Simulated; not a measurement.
Input file for the program: R-CCSD(T)/cc-pVTZ on C2H6BBr (SMILES CCBBr), a point of a torsion scan. The run froze 17 orbitals, filled d shells among them.

Input for the program:
```yaml
crystal:
  periodic: [false, false, false]
  atoms:
    - {symbol: C, position_ang: [-0.84912469, 0.73654235, -0.09031520]}
    - {symbol: C, position_ang: [-0.21599098, -0.65417264, -0.17370891]}
    - {symbol: B, position_ang: [1.32328746, -0.73175796, 0.14015641]}
    - {symbol: Br, position_ang: [2.18646423, -2.38337880, 0.06466116]}
    - {symbol: H, position_ang: [-0.73438285, 1.14995919, 0.90914492]}
    - {symbol: H, position_ang: [-1.91127214, 0.69286168, -0.32187354]}
    - {symbol: H, position_ang: [-0.37397767, 1.41618217, -0.79412330]}
    - {symbol: H, position_ang: [-0.40477836, -1.06632951, -1.17338796]}
    - {symbol: H, position_ang: [-0.75933963, -1.32820024, 0.50112424]}
    - {symbol: H, position_ang: [1.96746747, 0.20562725, 0.42323646]}
basis:
  gaussian:
    orbitals: cc-pVTZ
magnetization: {spin_polarized: false}
correlation: {method: ccsd_t, electrons: outside_noble_gas}
scf: {lower_state_search: off}
```

Program output:

```
WARN dft: RAYON_NUM_THREADS=1 ignored (pool sized by the plan → 1); use --threads N
Functional definition: HF
these checks for a lower state are left out or cut short: stability, starts, cluster_reference, orbital_swaps, neighbouring_geometries, increment
integrals: 1.04 GiB planned
1254 factors; integrals over basis functions are off by at most 1.3e-3 eV
mean field: 0.71 GiB planned
mean field evaluation 1: about -72827.0839 eV, gradient 3.0e1 eV
mean field evaluation 2: about -72827.2274 eV, gradient 3.0e1 eV
mean field evaluation 4: about -72829.7366 eV, gradient 3.1e0 eV
mean field evaluation 8: about -72829.7775 eV, gradient 1.8e-1 eV
mean field -72829.77762817 eV, -2676.4449620391 hartree, gradient 1.7e-6 eV, S^2 0.000000; 0 other end points of the search recorded, 0 dependent functions left out
17 core orbitals not correlated
reference -72829.77762817 eV, -2676.4449620391 hartree; 12, 12 occupied and 188, 188 virtual orbitals, 1254 factors
second order -16.72194593 eV of doubles, -0.00000000 eV of singles
coupled cluster: 1.36 GiB planned
cycle   1  -17.57125143 eV  change   -8.5e-1 eV  update   8.3e-2
cycle   2  -17.97554266 eV  change   -4.0e-1 eV  update   2.3e-2
cycle   3  -18.04464196 eV  change   -6.9e-2 eV  update   1.2e-2
cycle   4  -18.03877962 eV  change    5.9e-3 eV  update   3.7e-3
cycle   5  -18.03812403 eV  change    6.6e-4 eV  update   1.7e-3
cycle   6  -18.03808834 eV  change    3.6e-5 eV  update   5.2e-4
cycle   7  -18.03800883 eV  change    8.0e-5 eV  update   1.5e-4
cycle   8  -18.03803724 eV  change   -2.8e-5 eV  update   4.6e-5
cycle   9  -18.03803635 eV  change    8.9e-7 eV  update   1.7e-5
perturbative correction -0.70718193 eV, -0.0259884565 hartree
Total energy: -72848.52284645 eV, -2677.1338361048 hartree
Checks for a lower state left out: stability, starts, cluster_reference, orbital_swaps, neighbouring_geometries, increment
```

The run converged.

Cost: roughly 2.5 core-minutes.
